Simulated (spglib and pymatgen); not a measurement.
```
Gd2CCl
1.0
    1.84853     1.06725     6.85772
   -1.84853     1.06725     6.85772
    0.00000    -2.13450     6.85772
Gd C Cl
2 1 1
Cartesian
  0.00000   0.00000  15.85195
  0.00000   0.00000   4.72121
  0.00000   0.00000  10.28658
  1.84853   1.06725   6.85772
```

Give the reciprocal lattice vectors (with 2π) and the volume of the Brillouin zone.

rows in 1/Å:
```
 1.6995   0.9812   0.3054
-1.6995   0.9812   0.3054
 0.0000  -1.9624   0.3054
```

Zone volume 3.056 Å⁻³.

Reduce the Γ-centred 7×7×7 Monkhorst–Pack mesh by symmetry and time reversal: how many points are left?

44 of 343.

Structure: Materials Project mp-28638, relaxed with DFT. Worked out with spglib and pymatgen to 0.01 Å.
